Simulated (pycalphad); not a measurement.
CALPHAD calculation (pycalphad, COST 507 light-alloy database (1999)), 1 atm. These are 1990s assessments: newer ones move some temperatures and phases. Kinetics are ignored, which matters at the lower temperatures.

How does the equilibrium phase assembly of Li-92.98Mg (wt.%) change on cooling from 877 °C to 77 °C?


```csv
T (°C),phases above,phases below
597.9,liquid,hcp + liquid
592.0,hcp + liquid,bcc + hcp
```
Changes were sought between steps of 25 K, so a narrower field can be missed.
